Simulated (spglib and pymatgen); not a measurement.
Tb(SiAu)$_{2}$ in I4/mmm

```cif
data_Au4Si4Tb2
_chemical_formula_sum 'Tb2 Si4 Au4'
_space_group_name_H-M_alt 'I4/mmm'
_space_group_IT_number 139
_space_group_name_Hall '-I 4 2'
_cell_length_a 4.24383
_cell_length_b 4.24383
_cell_length_c 10.18849
_cell_angle_alpha 90.000
_cell_angle_beta 90.000
_cell_angle_gamma 90.000
loop_
_atom_site_label
_atom_site_type_symbol
_atom_site_symmetry_multiplicity
_atom_site_Wyckoff_symbol
_atom_site_fract_x
_atom_site_fract_y
_atom_site_fract_z
_atom_site_occupancy
Tb1 Tb 2 a 0.00000 0.00000 0.00000 1
Si1 Si 4 e 0.00000 0.00000 0.38785 1
Au1 Au 4 d 0.00000 0.50000 0.25000 1
```

Q: How many optical modes are there at Γ, of which symmetry, and which show in IR and Raman spectra?

A: Point group 4/mmm, 5 atoms in the primitive cell, 15 modes. Γ = A1g + B1g + 2Eg + 3A2u + 3Eu. Acoustic: A2u + Eu. IR active: 2A2u + 2Eu. Raman active: A1g + B1g + 2Eg. Silent: none. (Labels as in phonopy's character tables, standard setting.)

Structure: Materials Project mp-569577, relaxed with DFT. Worked out with spglib and pymatgen to 0.01 Å.
